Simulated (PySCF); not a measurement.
Level of theory: PBE-D3(BJ)/def2-TZVP // B3LYP-D3(BJ)/def2-TZVP in PySCF. Isolated molecules, 0 K electronic values unless said otherwise. One relaxed conformer stands for a flexible species; it need not be the lowest. Delta-SCF ions had no search for a lower state. Excitations are Tamm–Dancoff values on a coarser integration grid. The basis has no diffuse functions, so Rydberg states are missing or too high.

Reference species (SMILES): `C(#CC)S` (neutral, multiplicity 1).

- HOMO–LUMO gap: 4.43 eV
- S1 excitation (TDA): 4.53 eV
- vertical ionisation energy (Delta-SCF): 8.50 eV

Changed species: `C[Si](C)(S)C` (C–Si–S–H torsion 180°) (X = trimethylsilyl; the reference has X = propynyl).

Q: Predict the effect on the HOMO–LUMO gap, S1 excitation (TDA) and vertical ionisation energy (Delta-SCF).

A: the HOMO–LUMO gap increases by 1.03 eV, to 5.46 eV; the S1 excitation (TDA) increases by 1.05 eV, to 5.58 eV; the vertical ionisation energy (Delta-SCF) rises by 0.35 eV, to 8.85 eV.
